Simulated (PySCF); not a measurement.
Gas-phase reaction: B₂O₂ + 2 B + 4 Cl₂ + 2 H₂O = 4 BCl₂OH

Method: PySCF energies (xtb for GFN2) plus ideal-gas RRHO corrections (1 bar). † marks an energy on the PBE0/def2-TZVP geometry and frequencies; other levels use their own. MP2 freezes the core. Open shells (unrestricted): B (multiplicity 2, electronic degeneracy 6); the rest are closed-shell singlets. GFN2 has no spin-polarisation term. Spin-orbit splitting is ignored; it lowers the true energy and changes the entropy of B. BCl₂OH: computed as isolated molecules; such fragments, hydroxides, amides, oligomers or adducts are transient or little studied in the gas. MP2 isn't extrapolated to the basis-set limit; its ΔH°(298 K) is -2917.0 kJ in def2-SVP and -2761.3 kJ in def2-TZVPP. The harmonic model lacks anharmonicity and excited electronic states, which grow with temperature; levels with a mode under 35 cm⁻¹ are left out. Internal rotation in BCl₂OH is treated as a harmonic vibration of one conformer, which makes the entropy rough.

| level | ΔE electronic, kJ | ΔH°(298 K), kJ | ΔS°(298 K), J/K | ΔG°(2000 K), kJ |
|---|---|---|---|---|
| GFN2-xTB | -2609 | -2584 | -630 | -1354 |
| M06-2X/def2-TZVP† | -2769 | -2731 | -640 | -1461 |
| MP2/def2-SVP† | -2955 | -2917 | -640 | -1647 |
| MP2/def2-TZVPP† | -2799 | -2761 | -640 | -1491 |
| PBE/def2-TZVP† | -2696 | -2658 | -640 | -1388 |
| PBE0/def2-TZVP | -2767 | -2729 | -640 | -1459 |
ΔH° is lowest at MP2/def2-SVP† and highest at GFN2-xTB. No reference value is set beside these.
